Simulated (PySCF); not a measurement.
Co(OH2)6, SMILES [OH2]->[Co+2](<-[OH2])(<-[OH2])(<-[OH2])(<-[OH2])<-[OH2] (H12CoO6 (cation, charge +2)), quartet (GFN2-xTB optimised geometry):

```
19

Co    -0.004    -1.166     0.000
O      2.163    -1.166     0.000
H      2.717    -1.374    -0.762
H      2.658    -0.533     0.534
O     -2.169    -1.258     0.013
H     -2.688    -0.798    -0.657
H     -2.717    -1.296     0.806
O      0.073    -2.436     1.755
H      0.918    -2.688     2.146
H     -0.543    -3.152     1.947
O      0.073     0.545     1.327
H     -0.401     1.374     1.190
H      0.151     0.428     2.282
O     -0.017    -2.835    -1.382
H     -0.849    -3.213    -1.695
H      0.630    -3.550    -1.394
O     -0.147     0.153    -1.713
H      0.291     1.009    -1.791
H     -0.215    -0.202    -2.607
```

Method: unrestricted B3LYP/def2-SVP (PySCF).

What are the frontier orbital energies (α orbitals alone; a β orbital can be the lowest empty one)?

HOMO-2 -17.25 eV, HOMO-1 -16.93 eV, HOMO -16.84 eV, LUMO -8.28 eV, LUMO+1 -6.68 eV.

On the same geometry unrestricted PBE/def2-SVP in PySCF gives HOMO-2 -14.93 eV, HOMO-1 -14.66 eV, HOMO -14.64 eV, LUMO -8.80 eV, LUMO+1 -7.25 eV.

Meta-Löwdin charges at B3LYP/def2-SVP: Co1 1.34, O2 -0.62, H3 0.37, H4 0.37, O5 -0.62, H6 0.37, H7 0.37, O8 -0.62, H9 0.36, H10 0.37, O11 -0.62, H12 0.37, H13 0.36, O14 -0.62, H15 0.36, H16 0.37, O17 -0.62, H18 0.37, H19 0.36.
